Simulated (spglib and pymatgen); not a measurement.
# Ba3Fe2TeO9 in P6₃mc

Space group P6₃mc (No. 186); a = 5.863 Å, b = 5.863 Å, c = 14.460 Å, α = 90.00°, β = 90.00°, γ = 120.00°

| atom | site | symmetry | x | y | z |
|---|---|---|---|---|---|
| Ba | 2b | 3m. | 0.3333 | 0.6667 | 0.0858 |
| Ba | 2b | 3m. | 0.3333 | 0.6667 | 0.4053 |
| Ba | 2a | 3m. | 0.0000 | 0.0000 | 0.2534 |
| Fe | 2a | 3m. | 0.0000 | 0.0000 | 0.4916 |
| Fe | 2b | 3m. | 0.6667 | 0.3333 | 0.3551 |
| Te | 2b | 3m. | 0.6667 | 0.3333 | 0.1590 |
| O | 6c | .m. | 0.5167 | 0.0334 | 0.2451 |
| O | 6c | .m. | 0.3445 | 0.1723 | 0.0845 |
| O | 6c | .m. | 0.3310 | 0.1655 | 0.4203 |

The cell is strained by -3 % along [100]; perpendicular directions and fractional coordinates are kept.

Question: Which space group has the crystal after this change?

Answer: Orthorhombic, point group mm2 (order 4, from 12), Pearson symbol oS60. Sites in one of the equivalent settings:

Space group Cmc2₁ (No. 36); a = 5.6874 Å, b = 10.1555 Å, c = 14.4601 Å, α = β = γ = 90.00°

```
atom  site  symmetry       x       y       z
----  ----  --------  ------  ------  ------
Ba      4a       m..  0.0000  0.3333  0.0858
Ba      4a       m..  0.0000  0.3333  0.4053
Ba      4a       m..  0.0000  0.0000  0.2534
Fe      4a       m..  0.0000  0.0000  0.4916
Fe      4a       m..  0.0000  0.6667  0.3551
Te      4a       m..  0.0000  0.6667  0.1590
O       8b         1  0.2750  0.2417  0.2451
O       4a       m..  0.0000  0.5167  0.2451
O       8b         1  0.2584  0.0861  0.0845
O       4a       m..  0.0000  0.1723  0.5845
O       8b         1  0.2482  0.0827  0.4203
O       4a       m..  0.0000  0.1655  0.9203
```

Structure: Materials Project mp-1228445, relaxed with DFT. Worked out with spglib and pymatgen to 0.01 Å.
